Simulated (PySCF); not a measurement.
Gas-phase reaction: SiH2Cl2 + Si = 2 SiHCl

Computed with PySCF and rigid-rotor harmonic-oscillator thermochemistry at 1 bar. † marks an energy on the PBE0/def2-TZVP geometry and frequencies. MP2 and CCSD(T) freeze the core. Open shells (unrestricted): Si (multiplicity 3); the rest are closed-shell singlets. Spin-orbit splitting is ignored; it lowers the true energy and changes the entropy of Si. B3LYP is the form with VWN-RPA correlation. SiHCl: computed as isolated molecules; such fragments, hydroxides, amides, oligomers or adducts are transient or little studied in the gas. MP2 isn't extrapolated to the basis-set limit. CCSD(T) isn't extrapolated to the basis-set limit.

CCSD(T)/def2-SVP† gives ΔH°(298 K) = -1 kJ.

Q: What do B3LYP/def2-TZVP†, MP2/def2-TZVPP†, ωB97M-V/def2-TZVP† give?

A: B3LYP/def2-TZVP†: -35 kJ; MP2/def2-TZVPP†: 7 kJ; ωB97M-V/def2-TZVP†: -39 kJ. For scale, ΔH°(298 K) is -1 kJ at this level, -39 kJ at ωB97M-V/def2-TZVP†, and runs from -114 to 70 kJ over the 20 levels computed.
